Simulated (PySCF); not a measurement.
Gas-phase reaction: (CH₃)₃N + C₄H₁₀ (n-butane) ⇌ HNC + 6 CH₃

Energies from PySCF, thermal terms from the rigid-rotor harmonic-oscillator model, ideal gas at 1 bar. S°(298 K) at PBE0/def2-TZVP differs from the NASA 1993 table for C₄H₁₀ (n-butane) (-9 J/mol/K); whether the harmonic model or the table's entry is off was not settled. † marks an energy on the PBE0/def2-TZVP geometry and frequencies; other levels use their own. 6-31G* has spherical d functions here. Open shells (unrestricted): CH₃ (multiplicity 2); the rest are closed-shell singlets. B3LYP is the form with VWN-RPA correlation. The harmonic model lacks anharmonicity and excited electronic states, which grow with temperature; levels with a mode under 35 cm⁻¹ are left out. Internal rotation in (CH₃)₃N, C₄H₁₀ (n-butane) is treated as a harmonic vibration of one conformer, which makes the entropy rough.

ΔH° and ΔS° at 298 K: B3LYP/6-31G* 1218 kJ, 791 J/K; B3LYP/def2-TZVP† 1121 kJ, 785 J/K; BLYP/def2-TZVP† 1080 kJ, 785 J/K; M06-2X/def2-TZVP† 1240 kJ, 785 J/K.

Task: With the heat capacities included, give log10 K (1 bar) at 500, 800, 1000, 1400, 1800 K from B3LYP/6-31G*, B3LYP/def2-TZVP†, BLYP/def2-TZVP†, M06-2X/def2-TZVP†.

Result: 
| T (K) | B3LYP/6-31G* | B3LYP/def2-TZVP† | BLYP/def2-TZVP† | M06-2X/def2-TZVP† |
|---|---|---|---|---|
| 500 | -85.4 | -75.7 | -71.4 | -88.1 |
| 800 | -37.0 | -31.1 | -28.4 | -38.9 |
| 1000 | -20.9 | -16.3 | -14.2 | -22.5 |
| 1400 | -2.7 | 0.4 | 2.0 | -4.0 |
| 1800 | 7.2 | 9.5 | 10.7 | 6.1 |
